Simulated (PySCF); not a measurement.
Be3.

```xyz
3

Be    -1.2628     0.0000     0.0000
Be     0.6314    -1.0936     0.0000
Be     0.6314     1.0936     0.0000
```

Geometry optimised at B3LYP-D3(BJ)/def2-TZVPD.

Computed with HF/pcSseg-2 in PySCF. Non-relativistic, no solvent.

Computed absolute GIAO shielding of each atom: isotropic value and principal components (ppm):
```tsv
atom	σ(iso)	σ11	σ22	σ33	span
Be1	66.3	-42.2	108.9	132.3	174.5
Be2	66.3	-42.2	108.9	132.3	174.5
Be3	66.3	-42.2	108.9	132.3	174.5
```
